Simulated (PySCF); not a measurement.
Gas-phase reaction: 3 SiH4 + 4 N ⇌ 3 H2SiNH + NH3

Energies from PySCF, thermal terms from the rigid-rotor harmonic-oscillator model, ideal gas at 1 bar. † marks an energy on the PBE0/def2-TZVP geometry and frequencies. MP2 and CCSD(T) freeze the core. Open shells (unrestricted): N (multiplicity 4); the rest are closed-shell singlets. H2SiNH: computed as isolated molecules; such fragments, hydroxides, amides, oligomers or adducts are transient or little studied in the gas. MP2 isn't extrapolated to the basis-set limit. CCSD(T) isn't extrapolated to the basis-set limit.

```csv
level,"ΔH°(298 K), kJ"
BLYP/def2-TZVP†,[?]
CCSD(T)/def2-TZVPP†,-1396
M06-2X/def2-TZVP†,[?]
MP2/def2-SVP†,-1318
PBE/def2-TZVP†,-1698
PBE0/def2-SVP†,[?]
ωB97M-V/def2-TZVP†,-1527
```

Fill in the missing entries.


- BLYP/def2-TZVP†, ΔH°(298 K), kJ: -1633
- M06-2X/def2-TZVP†, ΔH°(298 K), kJ: -1504
- PBE0/def2-SVP†, ΔH°(298 K), kJ: -1453
